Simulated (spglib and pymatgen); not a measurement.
K2Sn2O3: one structure

This cell was written in a non-standard basis with a shifted origin.

```
CELL_PARAMETERS angstrom
     -4.09035    -2.76096     3.18246
      1.10903     5.85747     0.81821
     -9.73715    -1.54429     2.12638
ATOMIC_POSITIONS crystal
  K  0.92025 0.68541 0.25628
  K  0.42025 0.18541 0.75628
  O  0.92025 0.18541 0.75628
  O  0.92025 0.68541 0.75628
  O  0.92025 0.18541 0.25628
  Sn 0.17797 0.94313 0.51400
  Sn 0.66253 0.42769 0.99857
```

### Question
Reduce this cell to its standard setting and name the space group.

### Answer
Trigonal, point group -3m, Pearson symbol hR7; the primitive cell holds 7 atoms. Sites, in one of the equivalent choices of origin:

Space group R-3m, hexagonal axes (No. 166); a = b = 6.017 Å, c = 14.202 Å, α = β = 90.00°, γ = 120.00°

| atom | site | symmetry | x | y | z |
|---|---|---|---|---|---|
| K | 3b | -3m | 0.0000 | 0.0000 | 0.5000 |
| K | 3a | -3m | 0.0000 | 0.0000 | 0.0000 |
| Sn | 6c | 3m | 0.0000 | 0.0000 | 0.2423 |
| O | 9d | .2/m | 0.5000 | 0.5000 | 0.5000 |

Structure: Materials Project mp-7502, relaxed with DFT. (spglib and pymatgen; tolerance 0.01 Å.)
